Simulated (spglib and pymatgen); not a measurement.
LaCeCo₁₀ in Pmmm

Space group Pmmm (No. 47); a = 4.002 Å, b = 4.927 Å, c = 8.551 Å, α = β = γ = 90.00°

```csv
atom,site,symmetry,x,y,z
La,1c,mmm,0.0000,0.0000,0.5000
Ce,1e,mmm,0.0000,0.5000,0.0000
Co,2r,mm2,0.0000,0.5000,0.3201
Co,2q,mm2,0.0000,0.0000,0.1563
Co,1b,mmm,0.5000,0.0000,0.0000
Co,1h,mmm,0.5000,0.5000,0.5000
Co,4v,m..,0.5000,0.2503,0.2470
```

Q: Decompose the zone-centre vibrations into irreducible representations and say which are IR or Raman active.

A: Point group mmm, 12 atoms in the primitive cell, 36 modes. Γ = 4Ag + B1g + 3B2g + 4B3g + Au + 8B1u + 8B2u + 7B3u. Acoustic: B1u + B2u + B3u. IR active: 7B1u + 7B2u + 6B3u. Raman active: 4Ag + B1g + 3B2g + 4B3g. Silent: Au. (Labels as in phonopy's character tables, standard setting.)

Structure: Materials Project mp-1223000, relaxed with DFT. Analysis: spglib and pymatgen, 0.01 Å.
